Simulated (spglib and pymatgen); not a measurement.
**NdPt in Cmcm**

```cif
data_Nd4Pt4
_chemical_formula_sum 'Nd4 Pt4'
_space_group_name_H-M_alt 'Cmcm'
_space_group_IT_number 63
_space_group_name_Hall '-C 2c 2'
_cell_length_a 3.93466
_cell_length_b 10.84113
_cell_length_c 4.52535
_cell_angle_alpha 90.000
_cell_angle_beta 90.000
_cell_angle_gamma 90.000
loop_
_atom_site_label
_atom_site_type_symbol
_atom_site_symmetry_multiplicity
_atom_site_Wyckoff_symbol
_atom_site_fract_x
_atom_site_fract_y
_atom_site_fract_z
_atom_site_occupancy
Nd1 Nd 4 c 0.00000 0.13774 0.25000 1
Pt1 Pt 4 c 0.00000 0.41277 0.25000 1
```

Q: Describe the stacking of atomic layers parallel to (100) and the surface mesh of an ideal cut.

A: Surface mesh 4.525 Å × 10.841 Å, angle 90.0°, area 49.06 Å². The stacking repeats (up to a lateral shift) every 1.967 Å. Layers (atoms within 0.1 Å grouped), per mesh:

| layer | height (Å) | atoms | gap to next (Å) |
|---|---|---|---|
| 1 | 0.00 | Nd2 Pt2 | 1.97 |

Structure: Materials Project mp-570934, relaxed with DFT. (spglib and pymatgen; tolerance 0.01 Å.)
